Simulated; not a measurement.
Process, species as SMILES: CC(C)=O [propan-2-one] → C[C]=O + [CH3] (CH3) (the C-C bond at the site shown breaks; other sites are not compared here)
Each molecule is optimised on its own at B3LYP-D3(BJ)/def2-TZVP.

Wanted: bond dissociation energy (electronic energy difference), in eV. Correlated levels leave the core frozen unless marked. Open shells are spin-unrestricted. Spin-orbit coupling is left out. Non-relativistic. CBS(X,Y): correlation extrapolated as X^-3; Hartree-Fock from the larger set. [CCSD(T)-MP2]/basis is that difference in the basis named.

| level | program | bond dissociation energy (eV) |
|---|---|---|
| SVWN5/def2-TZVPD | unnamed code | 4.54 |
| revPBE-D3(BJ)/def2-TZVPD | unnamed code + dftd3 | 3.65 |
| B97M-V/def2-TZVPD | unnamed code | 3.83 |
| PBE0/def2-SVP | unnamed code | 3.90 |

Estimate the value at RI-MP2/CBS(cc-pVTZ,cc-pVQZ)+[CCSD(T)-MP2]/cc-pVTZ as computed with an electronic-structure code.

3.89 eV, so PBE0/def2-SVP differs from it by 0.01 eV.
